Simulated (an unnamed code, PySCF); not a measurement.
Process, species as SMILES: OB(O)c1ccccc1 [phenylboronic acid] + 2 B (BH3) + 7 C (CH4) -> BC (CH5B) + 2 BO (H3BO) + 3 C=C (C2H4) + 3 CC (C2H6) [ethane]
Geometries: B3LYP-D3(BJ)/def2-TZVP minima from the unnamed code, one conformer each, not searched for the lowest. Frequencies are from the unnamed code or PySCF. Unstable Hartree-Fock reference: OB(O)c1ccccc1.

Quantity: bond separation energy (0 K, with B3LYP-D3(BJ) harmonic zero-point energies), in kJ/mol. Valence correlation only, unless marked. No spin-orbit coupling. Non-relativistic. CBS marks a two-point X^-3 extrapolation of the correlation energy; Hartree-Fock from the larger set. The bracket is a focal-point correction in the basis named.

```tsv
level	program	bond separation energy (kJ/mol)
BLYP-D3(BJ)/def2-TZVPD	unnamed code + dftd3	292.6
r2SCAN-D3(BJ)/def2-TZVPD	unnamed code + dftd3	318.0
B3LYP-D4/def2-TZVPD	unnamed code + dftd4	302.2
HSE06-D3(BJ)/def2-TZVPD	unnamed code + dftd3	300.8
HSE06/def2-TZVPD	unnamed code	292.3
CCSD(T)/6-31G*	unnamed code	294.2
RI-MP2/CBS(cc-pVTZ,cc-pVQZ)+[CCSD(T)-MP2]/cc-pVTZ	unnamed code	287.8
```
